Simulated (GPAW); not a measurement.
# Band edges of 8 assorted monolayers below the vacuum level

Where do the band edges of these layers lie against the vacuum, how would they line up in contact, and how far do functional and basis move them?

How it was computed: GPAW 26.7.0 with PAW setups. Cells and atoms relaxed with plane waves and PBE; single points at that geometry with a dipole layer: plane waves (PBE, LDA) and dzp orbitals (PBE). IE and EA are the highest filled and lowest empty Kohn-Sham levels on the mesh below the vacuum level of the upper face; the step is the upper less the lower vacuum level.

What came out:

| layer | a (Å) | IE | EA | IE LDA | EA LDA | IE dzp | step |
| --- | --- | --- | --- | --- | --- | --- | --- |
| Cl-GaAs-Cl chair | 4.203 | 7.16 | 6.45 | 7.28 | 6.76 | 6.78 | +1.01 |
| alpha-In2S3 ferroelectric layer | 3.922 | 7.05 | 5.90 | 7.19 | 6.20 | 7.00 | +1.45 |
| CrCl3 | 6.050 | 6.76 | 5.01 | 6.77 | 5.31 | 6.51 | −0.01 |
| HfSi2N4 | 3.007 | 6.37 | 4.87 | 6.67 | 5.30 | 6.33 | +0.01 |
| SbI3 | 7.661 | 6.27 | 4.03 | 6.51 | 4.35 | 6.01 | +0.01 |
| Sc2CCl2 MXene | 3.442 | 5.96 | 5.07 | 6.20 | 5.40 | 6.04 | 0.00 |
| RhI3 | 6.946 | 5.60 | 4.35 | 5.79 | 4.62 | 5.28 | 0.00 |
| tetragonal SnO | 3.772 | 5.50 | 2.42 | 5.73 | 2.72 | 5.29 | 0.00 |

**Answer.** The ionisation energy runs from 7.16 eV (Cl-GaAs-Cl chair) to 5.50 eV (tetragonal SnO), and the gap on the mesh, IE − EA, from 0.71 eV (Cl-GaAs-Cl chair) to 3.08 eV (tetragonal SnO). LDA changes IE by +0.01 to +0.30 eV and the gap by −0.29 to −0.07 eV; the orbital basis changes IE by −0.38 to +0.08 eV. By Anderson's rule, CrCl3 beside tetragonal SnO has a valence offset of 6.76 − 5.50 = 1.26 eV and a conduction offset of 5.01 − 2.42 = 2.59 eV, a staggered (type II) line-up. Cl-GaAs-Cl chair and alpha-In2S3 ferroelectric layer have unlike faces, so from the lower face the PBE values of IE and EA equal the listed ones less the step.

**Limits.** Energies are in eV, PBE unless marked. Semilocal gaps are too small, edges off the mesh are missed, and spin-orbit coupling is left out; stability of the layers wasn't tested. Anderson's rule ignores the charge that moves at a real contact. Layers with unlike faces were relaxed with their cell in a fully periodic cell without the dipole layer, so their atoms felt a small spurious field.

Measured cost of this study's runs, whether or not they are used above (GPAW), on shared hosts:

| run | level | formula | atoms | k-mesh | cutoff | basis | hardware | runs | wall time |
| --- | --- | --- | --- | --- | --- | --- | --- | --- | --- |
| relaxation | PBE | GaAsCl2; RhI3 | 4 to 8 | 6×6 to 9×9 | 600 eV | – | 1 thread of Intel Xeon Platinum 8488C (Sapphire Rapids) | 2 | 4.6 to 25 min each |
| whole script | PBE | GaAsCl2; RhI3 | 4 to 8 | 6×6 to 9×9 | various | various | 1 thread of Intel Xeon Platinum 8488C (Sapphire Rapids) | 4 | 16 s to 2.8 min each |
| whole script | LDA | GaAsCl2; RhI3 | 4 to 8 | 6×6 to 9×9 | 400 eV | – | 1 thread of Intel Xeon Platinum 8488C (Sapphire Rapids) | 2 | 15 s to 2.6 min each |
| relaxation | PBE | In2S3; SbI3; SnO | 4 to 8 | 6×6 to 9×9 | 600 eV | – | 1 thread of Arm Neoverse V1 | 3 | 14 to 88 min each |
| whole script | PBE | In2S3; SbI3; SnO | 4 to 8 | 6×6 to 9×9 | various | various | 1 thread of Arm Neoverse V1 | 6 | 28 s to 2.9 min each |
| whole script | LDA | In2S3; SbI3; SnO | 4 to 8 | 6×6 to 9×9 | 400 eV to 500 eV | – | 1 thread of Arm Neoverse V1 | 3 | 44 s to 2.7 min each |
| relaxation | PBE, spin-polarised | CrCl3 | 8 | 6×6 | 600 eV | – | 1 thread of Intel Xeon Platinum 8175M at 2.50GHz (Skylake/Cascade Lake) | 1 | 57 min |
| whole script | PBE, spin-polarised | CrCl3 | 8 | 6×6 | various | various | 1 thread of Intel Xeon Platinum 8175M at 2.50GHz (Skylake/Cascade Lake) | 2 | 2 to 4.4 min each |
| whole script | LDA, spin-polarised | CrCl3 | 8 | 6×6 | 400 eV | – | 1 thread of Intel Xeon Platinum 8175M at 2.50GHz (Skylake/Cascade Lake) | 1 | 5 min |
| relaxation | PBE | HfSi2N4 | 7 | 12×12 | 600 eV | – | 1 thread of Arm Neoverse V2 | 1 | 16 min |
| whole script | PBE | HfSi2N4 | 7 | 12×12 | various | various | 1 thread of Arm Neoverse V2 | 2 | 53 s to 3.9 min each |
| whole script | LDA | HfSi2N4 | 7 | 12×12 | 500 eV | – | 1 thread of Arm Neoverse V2 | 1 | 52 s |
| relaxation | PBE | Sc2CCl2 | 5 | 12×12 | 600 eV | – | 1 thread of Intel Xeon Platinum 8559C (Emerald Rapids) | 1 | 7.9 min |
| whole script | PBE | Sc2CCl2 | 5 | 12×12 | various | various | 1 thread of Intel Xeon Platinum 8559C (Emerald Rapids) | 2 | 51 s to 3.7 min each |
| whole script | LDA | Sc2CCl2 | 5 | 12×12 | 500 eV | – | 1 thread of Intel Xeon Platinum 8559C (Emerald Rapids) | 1 | 51 s |
